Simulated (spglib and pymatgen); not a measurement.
Space group Pnma (No. 62); a = 12.1498 Å, b = 9.6109 Å, c = 8.0807 Å, α = β = γ = 90.00°

| atom | site | symmetry | x | y | z |
|---|---|---|---|---|---|
| Ce | 8d | 1 | 0.4456 | 0.0539 | 0.3127 |
| Ce | 4c | .m. | 0.0039 | 0.7500 | 0.4836 |
| Ce | 4c | .m. | 0.2182 | 0.7500 | 0.1659 |
| Ce | 4c | .m. | 0.2133 | 0.2500 | 0.1516 |
| Ge | 4c | .m. | 0.0319 | 0.2500 | 0.8997 |
| Bi | 8d | 1 | 0.1776 | 0.0059 | 0.4309 |

Primitive lattice vectors (Å):
```
12.1498   0.0000   0.0000
 0.0000   9.6109   0.0000
 0.0000   0.0000   8.0807
```

Q: Compute the reciprocal basis b1, b2, b3 (a_i·b_j = 2π δ_ij).

A: rows in 1/Å:
```
0.5171  0.0000  0.0000
0.0000  0.6538  0.0000
0.0000  0.0000  0.7776
```

Zone volume 0.2629 Å⁻³.

Q: Reduce the Γ-centred 2×3×3 Monkhorst–Pack mesh by symmetry and time reversal: how many points are left?

A: 8 of 18.

Structure: Materials Project mp-1199773, relaxed with DFT. (spglib and pymatgen; tolerance 0.01 Å.)
